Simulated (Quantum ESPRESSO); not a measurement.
Field gradients of CsRb$_{2}$SbCl$_{6}$ from a PBE PAW density (pw.x of a modified build of Quantum ESPRESSO, JTH datasets) with the all-electron reconstruction of Petrilli and co-workers, 25 Ha, k-mesh 4×4×4 through Γ:

```
CsRb2Cl6Sb
1.0
    0.00000     5.91512     5.91512
    5.91512     0.00000     5.91512
    5.91512     5.91512     0.00000
Cs Rb Sb Cl
1 2 1 6
Direct
  0.50000   0.50000   0.50000
  0.75000   0.75000   0.75000
  0.25000   0.25000   0.25000
  0.00000   0.00000   0.00000
  0.77491   0.22509   0.22509
  0.22509   0.77491   0.77491
  0.22509   0.77491   0.22509
  0.77491   0.22509   0.77491
  0.22509   0.22509   0.77491
  0.77491   0.77491   0.22509
```
The geometry is a computed Materials Project entry, not a measured one. It is CsRb2SbCl6 in Fm-3m; whether this form has been observed was not checked. Stability against distortions was not tested.

Vzz is the sum of three terms, each taken along its main axis: the smooth valence density, the ions (nucleus and frozen core) with the augmentation charges of all other spheres, and the all-electron minus smooth density in the atom's own sphere. The split hangs on the datasets.  Cores are frozen. Against all-electron runs on small test molecules, this scheme's |Vzz| missed by −3 to −9 % on Cl.

| site | smooth valence density | ions and other spheres | own sphere | Vzz (a.u.) |
|---|---|---|---|---|
| Cl (atoms 5, 6, 7, 8, 9, 10) | -0.088 | 0.161 | … | … |

### Question
Complete the blanks.

### Answer

- Cl (atoms 5, 6, 7, 8, 9, 10), own sphere: 0.867
- Cl (atoms 5, 6, 7, 8, 9, 10), Vzz (a.u.): 0.940
